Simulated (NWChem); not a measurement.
System: C2H6O2Si; SMILES O=CCO[SiH3]

NWChem input:

```
start job
memory heap 200 mb stack 900 mb global 1100 mb
geometry units angstroms noautosym nocenter noautoz
  O     -0.761919     2.393143     0.000000
  C      0.371530     2.010599     0.000000
  C      0.799986     0.564728     0.000000
  O     -0.285324    -0.292418     0.000000
  Si    -0.195861    -1.958124     0.000000
  H      1.240748     2.723853     0.000000
  H      1.460038     0.428241     0.884785
  H      1.460038     0.428241    -0.884785
  H     -1.595801    -2.454123     0.000000
  H      0.533674    -2.442695     1.213782
  H      0.533674    -2.442695    -1.213782
end
basis spherical
  * library def2-svp
end
dft
  xc xpbe96 cpbe96
  iterations 150
end
cosmo
  do_cosmo_smd true
  solvent thf
end
task dft energy
```

All runs use the structure optimised with PBE0/def2-SVP. Solvent: tetrahydrofuran.

Level: PBE/def2-SVP with SMD (1 M gas to 1 M solution), gas-phase geometry. Reactions with the solvent are ignored.

Problem. Predict the main results of this run. (PBE/def2-SVP, SMD on the gas-phase geometry.) Quantities: solvation free energy (kcal/mol); cavity-dispersion-structure term (kcal/mol); dipole in solution (D).

Solution. 
```
Item                                         Result
-------------------------------------------  ------
solvation free energy (kcal/mol)               -5.3
cavity-dispersion-structure term (kcal/mol)    -1.2
dipole in solution (D)                         3.69
```
